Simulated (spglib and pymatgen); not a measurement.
# Sr2InPd2 structure problem

Here is the system:

```xyz
10
Lattice="5.2314 -3.0290 0.0000 5.2314 3.0290 0.0000 -1.9718 0.0000 8.1373" Properties=species:S:1:pos:R:3 pbc="T T T"
Sr     5.5075     0.8470     5.2676
Sr     2.9836    -0.8470     2.8697
Sr     1.9977     0.8470     6.9383
Sr     6.4934    -0.8470     1.1989
In     3.7526    -2.2234     6.1030
In     4.7385     2.2234     2.0343
Pd     1.8667    -2.2025     8.1126
Pd     6.6243     2.2025     0.0247
Pd     5.6384    -2.2025     4.0933
Pd     2.8526     2.2025     4.0440
```

Problem. Determine the space group and list the independent atoms.

Solution. Monoclinic, point group 2/m, Pearson symbol mS20; the primitive cell holds 10 atoms. Sites, in one of the equivalent choices of origin:

Space group C2/c (No. 15); a = 10.463 Å, b = 6.058 Å, c = 8.373 Å, α = γ = 90.00°, β = 103.62°

```
atom  site  symmetry       x       y       z
----  ----  --------  ------  ------  ------
Sr      8f         1  0.1484  0.3602  0.1473
In      4e         2  0.0000  0.1330  0.7500
Pd      8f         1  0.1337  0.1364  0.5030
```

Coordinates from mp-20843 of the Materials Project (computed, not measured). Worked out with spglib and pymatgen to 0.01 Å.
